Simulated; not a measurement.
A self-consistent single point of TiAl (P4mm, 2 atoms in the cell) with the unnamed code.

Level of theory: PBEsol, default PAW files made with PBE (plane waves; the unnamed code).

```xyz
2
Lattice="3.1632 0.0000 0.0000 0.0000 3.1632 0.0000 0.0000 0.0000 3.1632" Properties=species:S:1:pos:R:3 pbc="T T T"
Ti     0.0000     0.0000     0.0500
Al     1.5816     1.5816     1.5816
```

Reference input (self-consistent single point, DFT, PBEsol, plane waves, default PAW files made with PBE): basis.ecutwfc = 420 eV; kpoints.mp_grid.grid = 10 10 10; hamiltonian.xc = pbesol; hamiltonian.pseudopotentials = {kind: paw} (the program's default PAW files); scf.occupations.method = gaussian; scf.occupations.width = 0.1 eV. This run's input differs from it in these lines:

Input for the unnamed code:
```diff
@@ -9,3 +9,3 @@
 basis:
-  ecutwfc: 420.0
+  ecutwfc: 170.0
 kpoints:
```

Output, abridged:

```
SCF iter   1: F=—  HF=-2987.406658 eV  |F-HF|=—  |Δ(HF+E_count)|=         —  Δρ=1.30e-1  dr2=3.51e0  ethr=1.77e-3  ⟨swp⟩=4.5  Hψ=7830  notcnv=0
all-band conjugate gradients solve this SCF's bands
preconditioner: auto → none
SCF iter   2: F=—  HF=-2985.992697 eV  |F-HF|=—  |Δ(HF+E_count)|=    1.41e0  Δρ=7.04e-2  dr2=1.07e0  ethr=1.77e-3  ⟨swp⟩=2.0  Hψ=4010  notcnv=0  defer=20
   [... lines left out ...]
SCF iter   5: F=—  HF=-2985.469054 eV  |F-HF|=—  |Δ(HF+E_count)|=   2.79e-5  Δρ=2.86e-5  dr2=2.71e-7  ethr=1.98e-6  ⟨swp⟩=2.4  Hψ=2060  notcnv=0  defer=20
SCF iter   6: F=—  HF=-2985.468273 eV  |F-HF|=—  |Δ(HF+E_count)|=   7.81e-4  Δρ=3.55e-5  dr2=6.73e-7  ethr=6.67e-10  ⟨swp⟩=5.8  Hψ=6911  notcnv=0
SCF iter   7: F=—  HF=-2985.468273 eV  |F-HF|=—  |Δ(HF+E_count)|=   1.55e-7  Δρ=1.56e-5  dr2=1.28e-7  ethr=1.81e-9  ⟨swp⟩=2.1  Hψ=1864  notcnv=0
SCF iter   8: F=-2985.468273 eV  HF=-2985.468273 eV  |F-HF|=2.10e-8  |Δ(HF+E_count)|=   2.16e-8  Δρ=6.95e-6  dr2=2.78e-8  ethr=6.67e-10  ⟨swp⟩=3.3  Hψ=3800  notcnv=0
SCF 1 converged in 8 iterations: F = -2985.468273 eV  dr2 = 2.78e-8
Free energy (F): -2985.468273 eV
Internal energy: -2985.456142 eV  (E = F + TS)
E sigma→0 (E₀):  -2985.462207 eV
Entropy (-TS):   -0.012131 eV (-6.065 meV/atom)
Fermi energy:    11.682664 eV
--- Forces (eV/Å), atoms counted from 1 ---
  atom   1  Ti    -0.00000000     0.00000000    -0.39362574
  atom   2  Al    -0.00000000     0.00000000     0.39362898
--- Stress (GPa, compression-positive) ---
        2.121384       0.000000      -0.000000
        0.000000       2.121384       0.000000
        0.000000       0.000000       2.077492
  P = ⅓ Tr σ = 2.1068 GPa (21.068 kbar)
  The stress holds the Pulay correction. Without it, at fixed plane waves, as pw.x and ABINIT print it: P = -220.3686 GPa
```

The run converged in 8 iterations. Against the reference run the free energy rises by 6.76 eV/atom, the pressure goes from -0.70 to 2.11 GPa and the largest force goes from 0.324 to 0.394 eV/Å.

The starting cell comes from a database of computed structures (which also holds hypothetical and non-ambient phases and stackings), without a prior relaxation at this level. Its lattice was rescaled by up to half a per cent. One atom was moved a little off its site on purpose. Spin polarisation is off. The unnamed code's pressure includes its estimate of the finite-basis (Pulay) stress. Without the estimate this run gives -220.37 GPa. The cutoff lies below the one recommended for these files.
